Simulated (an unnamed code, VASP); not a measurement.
# SbTeCl (1T-SbTeCl monolayer): VASP beside the unnamed code, part 2 of 2

One calculation is typed for both programs; each brings its own data sets. How far apart do they land? Of the first pair: The structure shown is the start of the unnamed-code relaxation below; VASP solves that cell, so the two are compared at the walk's first step.

VASP 6.6.1 and the unnamed code.

So far: Starting point; the unnamed code: relaxation, PBE with D3(BJ); VASP: single point, PBE with D3(BJ), start cell, pair 1.

**4. Comparison**

Known differences besides the potentials themselves: the unnamed code cuts the interaction across the vacuum, VASP repeats the sheet with a dipole correction (LDIPOL); the data sets hold 38 valence electrons in the unnamed code (on its default PAW (the set named soft_2) files) and 18 in VASP; the cutoff is 420 eV in the unnamed code and 400 eV in VASP. Total energies have different zeros and are not compared.

Forces (eV/Å; atoms numbered as in POSCAR):

| atom | unnamed code x, y, z | VASP x, y, z |
| --- | --- | --- |
| Cl1 | 0.000, 0.000, -1.837 | 0.000, 0.000, -1.811 |
| Sb2 | 0.000, 0.000, 1.072 | 0.000, 0.000, 1.010 |
| Te3 | 0.000, 0.000, 0.765 | 0.000, 0.000, 0.800 |

The forces differ by 25 meV/Å r.m.s., which is 3.4 % of the r.m.s. force of 0.741 eV/Å (both taken over all components). Where the cell holds vacuum, a pressure given here is an average over it and none of the material.

**5. Other set-ups**

Further runs change the set-up of one program: the unnamed code's method, potentials or start, or VASP's data sets, cutoff or form of LDA. The table gives that difference for each run.

| run | r.m.s. force difference (meV/Å) |
| --- | --- |
| as above | 25 |
| VASP with the data sets Cl, Sb and Te_sv_GW and a cutoff of 520 eV | 18 |

**6. The unnamed code: relaxation, PBE with D3(BJ)**

This run makes the geometry at which the two programs are then compared.

The structure compared here is the end of the unnamed-code relaxation.

This is the run of step 2 again, met here at its other cell.

**7. VASP: single point, PBE with D3(BJ), relaxed cell, pair 2**

The same cell, functional, mesh and smearing now go to VASP, with its own data sets.

INCAR reads:

```
SYSTEM = SbTeCl
PREC = Accurate
ENCUT = 400
EDIFF = 1E-06
NELM = 120
ISMEAR = -1
SIGMA = 0.05
LREAL = .FALSE.
ALGO = Normal
GGA = PE
IVDW = 12
NBANDS = 15
LORBIT = 11
LWAVE = .FALSE.
LCHARG = .FALSE.
ISIF = 2
LDIPOL = .TRUE.
IDIPOL = 3
DIPOL = 0.5 0.5 0.498
LVHAR = .TRUE.
LASPH = .TRUE.
GGA_COMPAT = .FALSE.
EFERMI = MIDGAP
NELMDL = -8
```

POSCAR reads:

```
SbTeCl
1.0
    4.1348436788      0.0000000000      0.0000000000
   -2.0674218394      3.5808796665      0.0000000000
    0.0000000000      0.0000000000     36.7789352380
Cl Sb Te
1 1 1
Direct
    0.6666666667      0.3333333333      0.4527338577
    0.0000000000      0.0000000000      0.4963120716
    0.3333333333      0.6666666667      0.5440793853
```

KPOINTS reads:

```
Automatic mesh
0
Gamma
12 12 1
0 0 0
```

Potentials, in the order of the species: Cl, Sb and Te (PBE family, release 64).

On the command line:

```sh
mpirun -np 1 vasp_std
```

Numbers of over 12 decimals in the logs are rounded to 6 here.

Log:

```text
[... set-up lines as in an earlier step ...]
 entering main loop
       N       E                     dE             d eps       ncg     rms          rms(c)
DAV:   1     0.134337945432E+03    0.13434E+03   -0.41053E+03   578   0.617E+02
DAV:   2     0.118301018318E+02   -0.12251E+03   -0.11649E+03  1046   0.121E+02
DAV:   3    -0.100964569553E+02   -0.21927E+02   -0.21627E+02   731   0.672E+01
DAV:   4    -0.108401135352E+02   -0.74366E+00   -0.74240E+00   682   0.160E+01
[...]
DAV:  23    -0.104792114920E+02   -0.31726E-05   -0.81367E-08   558   0.116E-03    0.844E-04
DAV:  24    -0.104792135180E+02   -0.20260E-05   -0.60154E-08   530   0.988E-04    0.505E-04
DAV:  25    -0.104792139863E+02   -0.46827E-06   -0.78314E-09   614   0.474E-04
   1 F= -.11202959E+02 E0= -.11202959E+02  d E =-.740146E-08
```

OUTCAR, selected parts (step 7):

```text
 Edisp (eV)   -0.72375

  Total      -0.04938    -0.04938     0.00005     0.00000     0.00000     0.00000
  in kB      -0.14529    -0.14529     0.00015     0.00000     0.00000     0.00000
  external pressure =       -0.10 kB  Pullay stress =        0.00 kB

 POSITION                                       TOTAL-FORCE (eV/Angst)
 -----------------------------------------------------------------------------------
      2.06742      1.19363     16.65107         0.000000     -0.000000      0.023972
      0.00000      0.00000     18.25383         0.000000     -0.000000     -0.055260
     -0.00000      2.38725     20.01066        -0.000000      0.000000      0.031287
 -----------------------------------------------------------------------------------
    total drift:                                0.000000     -0.000000      0.000249

  FREE ENERGIE OF THE ION-ELECTRON SYSTEM (eV)
  ---------------------------------------------------
  free  energy   TOTEN  =       -11.2029593224 eV

  energy  without entropy=      -11.2029593150  energy(sigma->0) =      -11.20295932

[... 1 part as in an earlier step ...]

[... 2 further parts left out ...]
[key lines of the parts left out:]
E-fermi :  -3.4850
```

**8. Comparison**

What differs besides the data sets and the points named for the pairs above, as far as they apply: the data sets hold 38 valence electrons in the unnamed code (on its default PAW (the set named soft_2) files) and 18 in VASP. Total energies have different zeros and are not compared.

The two programs side by side:

| quantity | unnamed code | VASP | difference |
| --- | --- | --- | --- |
| gap on the k mesh (eV) | 1.701 | 1.663 | +0.038 |

Forces (eV/Å; atoms numbered as in POSCAR):

| atom | unnamed code x, y, z | VASP x, y, z |
| --- | --- | --- |
| Cl1 | 0.000, 0.000, 0.000 | 0.000, 0.000, 0.024 |
| Sb2 | 0.000, 0.000, -0.001 | 0.000, 0.000, -0.055 |
| Te3 | 0.000, 0.000, 0.001 | 0.000, 0.000, 0.031 |

The forces differ by 22 meV/Å r.m.s., where the r.m.s. force is 0.001 eV/Å in the unnamed code and 0.023 eV/Å in VASP: the atoms lie near their places of rest in the unnamed code, so a percentage would say little (all taken over all components). A gap on the mesh is an upper bound, since the band edges may lie between its points. Where the cell holds vacuum, a pressure given here is an average over it and none of the material.

**9. Outcome**

```
r.m.s. force difference (single point, PBE with D3(BJ), start cell, pair 1)   : 3.4 % of the r.m.s. force
r.m.s. force difference (single point, PBE with D3(BJ), relaxed cell, pair 2) : 22 meV/Å
```

In words: The r.m.s. force difference is 22 meV/Å (single point, PBE with D3(BJ), relaxed cell, pair 2), beyond the 12 meV/Å picked in this series as the mark of a large difference. The data sets hold unlike numbers of valence electrons (38 in the unnamed code and 18 in VASP), so part of the differences may come from the potentials. Single point, PBE with D3(BJ), start cell, pair 1, VASP with the data sets Cl, Sb and Te_sv_GW and a cutoff of 520 eV: r.m.s. force difference goes from 25 to 18 meV/Å. What causes the difference of the single point, PBE with D3(BJ), relaxed cell, pair 2 pair stays open here. Such differences can come from data sets, numerical settings and the points named under the comparisons, not from the functional's error against experiment.

[Lines on the potential files, build, host, timing and source positions are cut from VASP's logs without a mark.]

[Logs are printed without paths, hosts, clocks, repeated set-up lines and the standing remarks that a program may print on its own settings, such as how far it seeks lower states.]

[Hosts, paths, dates, database ids (printed as entryN), source tags and the programs' standing remarks are cut or masked in the printed files.]

[VASP runs that did not converge can be left out without a line of their own.]
